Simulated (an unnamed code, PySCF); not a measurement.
Species: AlH$_{2}$ (charge 0, doublet). SMILES: [AlH2]
Structure (B3LYP-D3(BJ)/def2-TZVP (unnamed code) minimum search):
```
Al
H 1 1.5996
H 1 1.5996 2 117.93
```
Charge 0, spin multiplicity 2.

Property: vertical electron affinity (to the singlet state of charge -1; a negative value means that the extra electron is unbound and the number depends on the basis; each state is the SCF solution reached for its spin; for the singlet the Hartree-Fock reference is unstable and T1 is 0.022), in eV. Cores are frozen in the correlated levels unless marked. Open shells are spin-unrestricted. Spin-orbit coupling is left out. No relativistic terms. Anions need diffuse functions: aug- sets have them; def2-D sets add few. CBS marks a two-point X^-3 extrapolation of the correlation energy; Hartree-Fock from the larger set. [CCSD(T)-MP2]/basis is that difference in the basis named.

```tsv
level	program	vertical electron affinity (eV)
HF/aug-cc-pV(D+d)Z	unnamed code	-0.27
HF/aug-cc-pV(T+d)Z	unnamed code	-0.27
PBE0/def2-TZVPD	unnamed code	0.53
M06-2X/def2-TZVPD	PySCF	0.53
B2PLYP/def2-TZVPD	unnamed code	0.51
MP2/aug-cc-pV(D+d)Z	unnamed code	0.43
MP2/def2-SVPD	unnamed code	0.16
RI-MP2/def2-TZVPPD	unnamed code	0.39
RI-MP2/CBS(aug-cc-pV(T+d)Z,aug-cc-pV(Q+d)Z)	unnamed code	0.59
SCS-MP2/aug-cc-pV(D+d)Z	unnamed code	0.48
SCS-MP2/def2-SVPD	unnamed code	0.22
CCSD/aug-cc-pV(D+d)Z	unnamed code	0.63
CCSD/aug-cc-pV(T+d)Z	unnamed code	0.70
CCSD/def2-TZVPPD	unnamed code	0.59
CCSD/def2-QZVPPD	unnamed code	0.68
CCSD(T)/aug-cc-pV(D+d)Z	unnamed code	0.68
CCSD(T)/aug-cc-pV(Q+d)Z	unnamed code	0.77
RI-MP2/CBS(def2-TZVPPD,def2-QZVPPD)+[CCSD(T)-MP2]/def2-SVPD	unnamed code	0.81
RI-MP2/CBS(def2-TZVPPD,def2-QZVPPD)+[CCSD(T)-MP2]/def2-TZVPPD	unnamed code	0.79
CCSD(T)/CBS(def2-TZVPPD,def2-QZVPPD)	unnamed code	0.74
CCSD(T)/CBS(aug-cc-pV(T+d)Z,aug-cc-pV(Q+d)Z)	unnamed code	0.78
```
